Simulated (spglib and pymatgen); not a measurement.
Simulated powder pattern, Co Kα, λ = 1.79026 Å (kinematic, ideal powder, no thermal factors, no anomalous dispersion; the 14 strongest lines at most, above 1 %, up to 2θ = 90°):

| 2θ (°) | I/Imax (%) |
|---|---|
| 18.80 | 40 |
| 26.71 | 3.3 |
| 32.86 | 24 |
| 38.13 | 87 |
| 42.84 | 100 |
| 51.20 | 69 |
| 55.02 | 14 |
| 58.67 | 4.9 |
| 62.19 | 17 |
| 68.91 | 61 |
| 72.15 | 43 |
| 78.47 | 9.0 |
| 81.57 | 6.3 |
| 84.65 | 6.3 |

To which candidate does the pattern belong?
(A) Ce(FeP3)4, Im-3 (No. 204), a = b = c = 7.7515 Å, α = β = γ = 90.00°
(B) Sm(FeP3)4, Im-3 (No. 204), a = b = c = 7.7957 Å, α = β = γ = 90.00°
(C) Ce(P3Ru)4, Im-3 (No. 204), a = b = c = 8.0553 Å, α = β = γ = 90.00°
(D) Eu(FeP3)4, Im-3 (No. 204), a = b = c = 7.7839 Å, α = β = γ = 90.00°

A, Ce(FeP3)4, Im-3 (No. 204), a = b = c = 7.7515 Å, α = β = γ = 90.00°

Other candidates: Ce(P3Ru)4, DFT-relaxed, Materials Project mp-10069; Eu(FeP3)4, DFT-relaxed, Materials Project mp-20856; Sm(FeP3)4, DFT-relaxed, Materials Project mp-1105927.

Coordinates from mp-16272 of the Materials Project (computed, not measured). Analysis: spglib and pymatgen, 0.01 Å.
